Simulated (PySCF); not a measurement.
C2Br2ClF, SMILES C(=C(F)Cl)(Br)Br. Atoms are numbered in the order given.

```xyz
6

F     -2.3985    -0.2676     0.0000
C     -1.1579    -0.7455     0.0000
Cl    -1.0800    -2.4615     0.0000
C     -0.0787     0.0780     0.0000
Br    -0.3324     1.9462     0.0000
Br     1.6857    -0.5674     0.0000
```
Charge 0, spin multiplicity 1.

Geometry: PBE-D3(BJ)/def2-SVP. This is a generated structure with no PubChem entry under its InChIKey; it may be hypothetical.

Computed with SMD-PBE0/6-31G* in PySCF.

Solvation free energies are E(SMD) − E(gas) at the gas-phase geometry, for 1 M in both phases. Bromine has the revised SMD18 radius of 2.60 Å. In vacuum the dipole moment is 0.38 D.

| solvent | ΔG(solv) (kcal/mol) | its non-electrostatic (CDS) part | dipole (D) |
|---|---|---|---|
| water | 0.8 | 1.6 | 0.46 |
| methanol | -3.5 | -2.7 | 0.45 |
| ethylethanoate | -3.6 | -3.1 | 0.44 |
